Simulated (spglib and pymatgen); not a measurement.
Total pair distribution g(r) of the ideal crystal, all pairs weighted alike, broadened by a Gaussian of σ = 0.08 Å:

```
r (Å) | g(r)
      2.6 |  0.00
      2.7 |  0.02
      2.8 | ## 0.30
      2.9 | ########## 1.64
      3.0 | ####################### 3.96
      3.1 | ############################## 5.09
      3.2 | #################### 3.36
      3.3 | ##### 0.79
      3.4 | #### 0.69
      3.5 | ######### 1.51
      3.6 | ##### 0.85
      3.7 | ### 0.50
      3.8 | ### 0.53
      3.9 | ### 0.43
      4.0 | ### 0.53
      4.1 | ######## 1.30
      4.2 | ######### 1.52
      4.3 | ####### 1.23
      4.4 | ######### 1.60
      4.5 | ###### 0.95
      4.6 | ### 0.51
      4.7 | #### 0.60
      4.8 | ## 0.35
      4.9 | # 0.10
      5.0 | # 0.24
      5.1 | ## 0.34
      5.2 | # 0.14
      5.3 | # 0.25
      5.4 | #### 0.67
      5.5 | ######## 1.43
      5.6 | ########## 1.72
      5.7 | ######### 1.50
      5.8 | ############# 2.17
      5.9 | ################## 3.07
      6.0 | ############# 2.14
```

Question: Pick the candidate that matches the pair distribution.
A. TbSbO4, P-1 (No. 2), a = 5.3662 Å, b = 7.4975 Å, c = 7.5954 Å, α = 80.91°, β = 88.18°, γ = 89.69°
B. Tb2Si5Ni3, Ibam (No. 72), a = 9.5401 Å, b = 11.0716 Å, c = 5.6454 Å, α = β = γ = 90.00°
C. Tb5Si3C, P6₃/mcm (No. 193), a = b = 8.4917 Å, c = 6.4779 Å, α = β = 90.00°, γ = 120.00°
D. Tb5(SiSb)2, Cmce (No. 64), a = 15.1497 Å, b = 7.8761 Å, c = 7.9030 Å, α = β = γ = 90.00°

Answer: D, Tb5(SiSb)2, Cmce (No. 64), a = 15.1497 Å, b = 7.8761 Å, c = 7.9030 Å, α = β = γ = 90.00°

Other candidates: Tb5Si3C, DFT-relaxed, Materials Project mp-1105676; Tb2Si5Ni3, DFT-relaxed, Materials Project mp-15204; TbSbO4, DFT-relaxed, Materials Project mp-1208460.

Coordinates from mp-1208415 of the Materials Project (computed, not measured). Analysis: spglib and pymatgen, 0.01 Å.
